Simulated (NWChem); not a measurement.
```json
[
 {"": "A", "SMILES": "O=CCO[SiH2]F", "formula": "C2H5FO2Si", "geometry optimised at": "PBE0/def2-SVP"},
 {"": "B", "SMILES": "C#CS(=O)(=O)O", "formula": "C2H2O3S", "geometry optimised at": "PBE0/def2-SVP"},
 {"": "C", "SMILES": "COBF", "formula": "CH4BFO", "geometry optimised at": "PBE-D3(BJ)/def2-SVP"},
 {"": "D", "SMILES": "CB(O)Cl", "formula": "CH4BClO", "geometry optimised at": "PBE0/def2-SVP"}
]
```

Task: Rank by lowest singlet excitation energy, lowest first, as NWChem gives it at PBE0/6-31G*, TDA. Flexible species stand in one conformer each, which need not be the lowest.

Result: A (4.36 eV), B (6.02 eV), D (7.51 eV), C (8.63 eV)
